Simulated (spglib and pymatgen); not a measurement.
**InNiAg$_{2}$F$_{7}$: one structure**

An unreduced description of a crystal follows.

```cif
data_Ag4F14In2Ni2
_chemical_formula_sum 'Ag4 F14 In2 Ni2'
_space_group_name_H-M_alt 'P 1'
_space_group_IT_number 1
_cell_length_a 13.31590
_cell_length_b 7.59560
_cell_length_c 7.73887
_cell_angle_alpha 60.611
_cell_angle_beta 107.486
_cell_angle_gamma 55.221
loop_
_space_group_symop_operation_xyz
  'x, y, z'
loop_
_atom_site_label
_atom_site_type_symbol
_atom_site_fract_x
_atom_site_fract_y
_atom_site_fract_z
_atom_site_occupancy
Ag1 Ag 0.71657 0.18822 0.25297 1
Ag2 Ag 0.21657 0.18822 0.75297 1
Ag3 Ag 0.21657 0.68822 0.75297 1
Ag4 Ag 0.21657 0.68822 0.25297 1
F1 F 0.76654 0.91312 0.11425 1
F2 F 0.04832 0.12513 0.71565 1
F3 F 0.02788 0.24076 0.11425 1
F4 F 0.34750 0.82595 0.71565 1
F5 F 0.02788 0.65178 0.11425 1
F6 F 0.40526 0.13568 0.39169 1
F7 F 0.66660 0.87434 0.39169 1
F8 F 0.40526 0.72466 0.39169 1
F9 F 0.76654 0.50210 0.11425 1
F10 F 0.08564 0.55049 0.79029 1
F11 F 0.79485 0.28166 0.90953 1
F12 F 0.63829 0.09478 0.59641 1
F13 F 0.66660 0.46332 0.39169 1
F14 F 0.38482 0.25131 0.79029 1
In1 In 0.21657 0.18822 0.25297 1
In2 In 0.71657 0.68822 0.25297 1
Ni1 Ni 0.71657 0.68822 0.75297 1
Ni2 Ni 0.71657 0.18822 0.75297 1
```

### Question
Find the space group, the conventional cell and the occupied Wyckoff positions.

### Answer
Orthorhombic, point group mmm, Pearson symbol oI44; the primitive cell holds 22 atoms. Sites, in one of the equivalent choices of origin:

Space group Imma (No. 74); a = 7.596 Å, b = 10.937 Å, c = 7.890 Å, α = β = γ = 90.00°

| atom | site | symmetry | x | y | z |
|---|---|---|---|---|---|
| In | 4b | 2/m.. | 0.0000 | 0.0000 | 0.5000 |
| Ni | 4d | .2/m. | 0.2500 | 0.2500 | 0.7500 |
| Ag | 4a | 2/m.. | 0.0000 | 0.0000 | 0.0000 |
| Ag | 4c | .2/m. | 0.2500 | 0.2500 | 0.2500 |
| F | 8h | m.. | 0.0000 | 0.1004 | 0.2687 |
| F | 16j | 1 | 0.2055 | 0.1193 | 0.5694 |
| F | 4e | mm2 | 0.0000 | 0.7500 | 0.1717 |

The structure is the DFT-relaxed one (GGA, GGA+U or r2SCAN) of Materials Project entry mp-1212006. (spglib and pymatgen; tolerance 0.01 Å.)
